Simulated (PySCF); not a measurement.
Gas-phase reaction: 2 GaOH + 6 F + H2 = 2 GaF3 + 2 H2O

Method: PySCF energies plus ideal-gas RRHO corrections (1 bar). † marks an energy on the PBE0/def2-TZVP geometry and frequencies; other levels use their own. MP2 freezes the core. 6-31G* has spherical d functions here. Open shells (unrestricted): F (multiplicity 2, electronic degeneracy 6); the rest are closed-shell singlets. Spin-orbit splitting is ignored; it lowers the true energy and changes the entropy of F. B3LYP is the form with VWN-RPA correlation. Ga: all electrons, no relativistic terms. GaOH: computed as isolated molecules; such fragments, hydroxides, amides, oligomers or adducts are transient or little studied in the gas. MP2 isn't extrapolated to the basis-set limit; its ΔH°(298 K) is -2477.7 kJ in def2-SVP and -2586.7 kJ in def2-TZVPP. The harmonic model lacks anharmonicity and excited electronic states, which grow with temperature; levels with a mode under 35 cm⁻¹ are left out.

```json
[
 {"level": "B3LYP/6-31G*", "ΔE electronic, kJ": "-2323", "ΔH°(298 K), kJ": "-2281", "ΔS°(298 K), J/K": "-625", "ΔG°(1600 K), kJ": "-1247"},
 {"level": "MP2/def2-SVP†", "ΔE electronic, kJ": "-2520", "ΔH°(298 K), kJ": "-2478", "ΔS°(298 K), J/K": "-626", "ΔG°(1600 K), kJ": "-1442"},
 {"level": "PBE0/def2-QZVP†", "ΔE electronic, kJ": "-2420", "ΔH°(298 K), kJ": "-2378", "ΔS°(298 K), J/K": "-626", "ΔG°(1600 K), kJ": "-1342"},
 {"level": "PBE0/def2-SVP†", "ΔE electronic, kJ": "-2388", "ΔH°(298 K), kJ": "-2346", "ΔS°(298 K), J/K": "-626", "ΔG°(1600 K), kJ": "-1310"},
 {"level": "LDA/def2-TZVP†", "ΔE electronic, kJ": "-2921", "ΔH°(298 K), kJ": "-2879", "ΔS°(298 K), J/K": "-626", "ΔG°(1600 K), kJ": "-1843"}
]
```
ΔH° is lowest at LDA/def2-TZVP† and highest at B3LYP/6-31G*. No reference value is set beside these.
